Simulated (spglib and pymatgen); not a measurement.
## KTl$_{2}$MoF$_{6}$ in Fm-3m

Space group Fm-3m (No. 225); a = b = c = 9.2668 Å, α = β = γ = 90.00°

```
atom  site  symmetry       x       y       z
----  ----  --------  ------  ------  ------
K       4b      m-3m  0.5000  0.5000  0.5000
Tl      8c      -43m  0.2500  0.2500  0.2500
Mo      4a      m-3m  0.0000  0.0000  0.0000
F      24e      4m.m  0.0000  0.0000  0.2264
```

List all atoms of the conventional cell.

40 atoms, in fractional coordinates:

```tsv
atom	x	y	z
K	0.0000	0.0000	0.5000
K	0.0000	0.5000	0.0000
K	0.5000	0.0000	0.0000
K	0.5000	0.5000	0.5000
Tl	0.2500	0.2500	0.2500
Tl	0.2500	0.2500	0.7500
Tl	0.2500	0.7500	0.2500
Tl	0.2500	0.7500	0.7500
Tl	0.7500	0.2500	0.2500
Tl	0.7500	0.2500	0.7500
Tl	0.7500	0.7500	0.2500
Tl	0.7500	0.7500	0.7500
Mo	0.0000	0.0000	0.0000
Mo	0.0000	0.5000	0.5000
Mo	0.5000	0.0000	0.5000
Mo	0.5000	0.5000	0.0000
F	0.0000	0.0000	0.2264
F	0.0000	0.0000	0.7736
F	0.0000	0.2264	0.0000
F	0.0000	0.2736	0.5000
F	0.0000	0.5000	0.2736
F	0.0000	0.5000	0.7264
F	0.0000	0.7264	0.5000
F	0.0000	0.7736	0.0000
F	0.2264	0.0000	0.0000
F	0.2264	0.5000	0.5000
F	0.2736	0.0000	0.5000
F	0.2736	0.5000	0.0000
F	0.5000	0.0000	0.2736
F	0.5000	0.0000	0.7264
F	0.5000	0.2264	0.5000
F	0.5000	0.2736	0.0000
F	0.5000	0.5000	0.2264
F	0.5000	0.5000	0.7736
F	0.5000	0.7264	0.0000
F	0.5000	0.7736	0.5000
F	0.7264	0.0000	0.5000
F	0.7264	0.5000	0.0000
F	0.7736	0.0000	0.0000
F	0.7736	0.5000	0.5000
```

The structure is the DFT-relaxed one (GGA, GGA+U or r2SCAN) of Materials Project entry mp-560959. Worked out with spglib and pymatgen to 0.01 Å.
